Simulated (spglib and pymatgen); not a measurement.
Simulated powder pattern, Fe Kα, λ = 1.93735 Å (kinematic, ideal powder, no thermal factors, no anomalous dispersion; the 14 strongest lines at most, above 1 %, up to 2θ = 90°):

| 2θ (°) | I/Imax (%) |
|---|---|
| 26.33 | 9.7 |
| 37.58 | 10 |
| 42.22 | 100 |
| 46.47 | 30 |
| 54.20 | 2.9 |
| 61.24 | 9.0 |
| 67.83 | 16 |
| 71.00 | 22 |
| 74.12 | 18 |
| 80.22 | 8.1 |
| 86.21 | 2.8 |

**Question.** To which candidate does the pattern belong?
A. EuAgP, P6₃/mmc (No. 194), a = b = 4.3748 Å, c = 8.0456 Å, α = β = 90.00°, γ = 120.00°
B. PAuO4, C2/c (No. 15), a = 7.7580 Å, b = 5.6594 Å, c = 7.7596 Å, α = γ = 90.00°, β = 97.34°
C. Ag3PO4, P-43n (No. 218), a = b = c = 6.0141 Å, α = β = γ = 90.00°

**Answer.** C, Ag3PO4, P-43n (No. 218), a = b = c = 6.0141 Å, α = β = γ = 90.00°

Other candidates: EuAgP, DFT-relaxed, Materials Project mp-20482; PAuO4, DFT-relaxed, Materials Project mp-1095283.

Coordinates from mp-4198 of the Materials Project (computed, not measured). Worked out with spglib and pymatgen to 0.01 Å.
